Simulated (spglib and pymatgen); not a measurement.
**La(PRu)2 in I4/mmm**

Space group I4/mmm (No. 139); a = b = 4.025 Å, c = 10.951 Å, α = β = γ = 90.00°

| atom | site | symmetry | x | y | z |
|---|---|---|---|---|---|
| La | 2a | 4/mmm | 0.0000 | 0.0000 | 0.0000 |
| P | 4e | 4mm | 0.0000 | 0.0000 | 0.3549 |
| Ru | 4d | -4m2 | 0.0000 | 0.5000 | 0.2500 |

### Question
What layers does a cut along (110) meet, and what is the surface unit cell?

### Answer
Surface mesh 5.693 Å × 6.171 Å, angle 117.5°, area 31.17 Å². The stacking repeats (up to a lateral shift) every 2.846 Å. Layers (atoms within 0.1 Å grouped), per mesh:

```json
[
 {"layer": "1", "height (Å)": "0.00", "atoms": "Ru2", "gap to next (Å)": "1.42"},
 {"layer": "2", "height (Å)": "1.42", "atoms": "La P2", "gap to next (Å)": "1.42"}
]
```

The structure is the DFT-relaxed one (GGA, GGA+U or r2SCAN) of Materials Project entry mp-9886. By spglib and pymatgen, symprec 0.01 Å.
